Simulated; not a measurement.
Input:

Input for the program:
```yaml
crystal:
  periodic: [false, false, false]
  atoms:
    - {symbol: Si, position_ang: [-0.11085727, -0.05007417, 0.12172598]}
    - {symbol: C, position_ang: [-1.13529087, -0.61021349, 1.45019571]}
    - {symbol: C, position_ang: [1.13216951, 1.29326613, 0.68583096]}
    - {symbol: C, position_ang: [0.92882980, -1.46898810, -0.63565584]}
    - {symbol: C, position_ang: [-0.85420009, 0.76810210, -1.47409757]}
    - {symbol: H, position_ang: [-1.60968046, 0.11765689, 2.10987113]}
    - {symbol: H, position_ang: [-1.72998014, -1.51654593, 1.32805408]}
    - {symbol: H, position_ang: [1.81283092, 0.89123927, 1.44051218]}
    - {symbol: H, position_ang: [1.72653141, 1.68849321, -0.14559691]}
    - {symbol: H, position_ang: [0.59698349, 2.13359452, 1.14067392]}
    - {symbol: H, position_ang: [1.60840275, -1.88580120, 0.11195151]}
    - {symbol: H, position_ang: [0.27215262, -2.27904816, -0.97037327]}
    - {symbol: H, position_ang: [1.51827522, -1.14054871, -1.49903552]}
    - {symbol: H, position_ang: [-1.54709582, 0.07451157, -1.96245767]}
    - {symbol: H, position_ang: [-1.43041159, 1.65960059, -1.20413710]}
    - {symbol: H, position_ang: [-0.09505675, 1.06488649, -2.21126569]}
basis:
  gaussian:
    orbitals: 6-31G
total_charge: -1
magnetization: {spin_polarized: false}
correlation: {method: ccsd_t, electrons: outside_noble_gas}
```

Problem. Predict the final energy.

Solution. -447.13828 Eh (CCSD(T)/6-31G). The basis has 71 functions.

It need not be the lowest isomer of its formula. Whether it binds its extra electron was not tested at this geometry.
